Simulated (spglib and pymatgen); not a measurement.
**NaTmGeO4: a form to analyse**

```cif
data_Ge4Na4O16Tm4
_chemical_formula_sum 'Na4 Tm4 Ge4 O16'
_space_group_name_H-M_alt 'Pnma'
_space_group_IT_number 62
_space_group_name_Hall '-P 2ac 2n'
_cell_length_a 11.39272
_cell_length_b 6.42754
_cell_length_c 5.30137
_cell_angle_alpha 90.000
_cell_angle_beta 90.000
_cell_angle_gamma 90.000
loop_
_atom_site_label
_atom_site_type_symbol
_atom_site_symmetry_multiplicity
_atom_site_Wyckoff_symbol
_atom_site_fract_x
_atom_site_fract_y
_atom_site_fract_z
_atom_site_occupancy
Na1 Na 4 b 0.00000 0.00000 0.50000 1
Tm1 Tm 4 c 0.27687 0.25000 0.49383 1
Ge1 Ge 4 c 0.09863 0.25000 0.05131 1
O1 O 4 c 0.45380 0.25000 0.33125 1
O2 O 8 d 0.17640 0.04075 0.20738 1
O3 O 4 c 0.11237 0.25000 0.72342 1
```

### Question
With the formal charges Na +1, Tm +3, Ge +4, O -2, give the electrostatic site potentials and the Ewald energy per formula unit.

### Answer
Ewald energy -238.84 eV per NaTmGeO4 (-23045 kJ/mol). Potentials: Na (4b) -13.24 V, Tm (4c) -30.77 V, Ge (4c) -43.52 V, O (4c at 0.454, 0.250, 0.331) 24.92 V, O (8d) 24.78 V, O (4c at 0.112, 0.250, 0.723) 24.55 V (zero of potential: the cell average). This is the point-charge term alone, without repulsion, polarisation or covalency.

Coordinates from mp-18629 of the Materials Project (computed, not measured). Analysis: spglib and pymatgen, 0.01 Å.
